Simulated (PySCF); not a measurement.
Gas-phase reaction: 2 Al(CH3)3 + C4H8 (cis-2-butene) → 2 AlCH3 + 2 C4H10 (n-butane)

Computed with PySCF and rigid-rotor harmonic-oscillator thermochemistry at 1 bar. S°(298 K) at PBE0/def2-TZVP differs from the NASA 1993 table for C4H8 (cis-2-butene) (-6 J/mol/K), C4H10 (n-butane) (-9 J/mol/K); whether the harmonic model or the table's entry is off was not settled. † marks an energy on the PBE0/def2-TZVP geometry and frequencies; other levels use their own. MP2 freezes the core. All species are closed-shell singlets. B3LYP is the form with VWN-RPA correlation. Methyl groups turn as free rotors in Al(CH3)3. AlCH3: computed as isolated molecules; such fragments, hydroxides, amides, oligomers or adducts are transient or little studied in the gas. MP2 isn't extrapolated to the basis-set limit; its ΔH°(298 K) is 197.4 kJ in def2-SVP and 246.5 kJ in def2-TZVPP. The harmonic model lacks anharmonicity and excited electronic states, which grow with temperature; levels with a mode under 35 cm⁻¹ are left out. Internal rotation in C4H8 (cis-2-butene), C4H10 (n-butane) is treated as a harmonic vibration of one conformer, which makes the entropy rough.

```json
[
 {"level": "B3LYP/def2-TZVP†", "ΔE electronic, kJ": "202", "ΔH°(298 K), kJ": "231", "ΔS°(298 K), J/K": "89", "ΔG°(2000 K), kJ": "81"},
 {"level": "M06-2X/def2-TZVP†", "ΔE electronic, kJ": "205", "ΔH°(298 K), kJ": "234", "ΔS°(298 K), J/K": "89", "ΔG°(2000 K), kJ": "85"},
 {"level": "MP2/def2-SVP†", "ΔE electronic, kJ": "169", "ΔH°(298 K), kJ": "197", "ΔS°(298 K), J/K": "89", "ΔG°(2000 K), kJ": "48"},
 {"level": "MP2/def2-TZVPP†", "ΔE electronic, kJ": "218", "ΔH°(298 K), kJ": "247", "ΔS°(298 K), J/K": "89", "ΔG°(2000 K), kJ": "97"},
 {"level": "PBE0/def2-TZVP", "ΔE electronic, kJ": "200", "ΔH°(298 K), kJ": "229", "ΔS°(298 K), J/K": "89", "ΔG°(2000 K), kJ": "80"},
 {"level": "ωB97X-V/def2-TZVP†", "ΔE electronic, kJ": "212", "ΔH°(298 K), kJ": "240", "ΔS°(298 K), J/K": "89", "ΔG°(2000 K), kJ": "91"}
]
```
ΔH° is lowest at MP2/def2-SVP† and highest at MP2/def2-TZVPP†. No reference value is set beside these.
